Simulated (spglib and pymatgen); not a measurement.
Space group P6₃/mmc (No. 194); a = 6.7156 Å, b = 6.7156 Å, c = 12.0053 Å, α = 90.00°, β = 90.00°, γ = 120.00°

| atom | site | symmetry | x | y | z |
|---|---|---|---|---|---|
| Nb | 6h | mm2 | 0.0127 | 0.5063 | 0.2500 |
| Nb | 2b | -6m2 | 0.0000 | 0.0000 | 0.2500 |
| Co | 2a | -3m. | 0.0000 | 0.0000 | 0.0000 |
| S | 12k | .m. | 0.3334 | 0.1667 | 0.1205 |
| S | 4f | 3m. | 0.3333 | 0.6667 | 0.1166 |

**Question.** Decompose the zone-centre vibrations into irreducible representations and say which are IR or Raman active.

**Answer.** Point group 6/mmm, 26 atoms in the primitive cell, 78 modes. Γ = 4A1g + 2A2g + 5B1g + B2g + 5E1g + 7E2g + A1u + 6A2u + 2B1u + 5B2u + 8E1u + 6E2u. Acoustic: A2u + E1u. IR active: 5A2u + 7E1u. Raman active: 4A1g + 5E1g + 7E2g. Silent: 2A2g + 5B1g + B2g + A1u + 2B1u + 5B2u + 6E2u. (Labels as in phonopy's character tables, standard setting.)

Structure: Materials Project mp-1094100, relaxed with DFT. (spglib and pymatgen; tolerance 0.01 Å.)
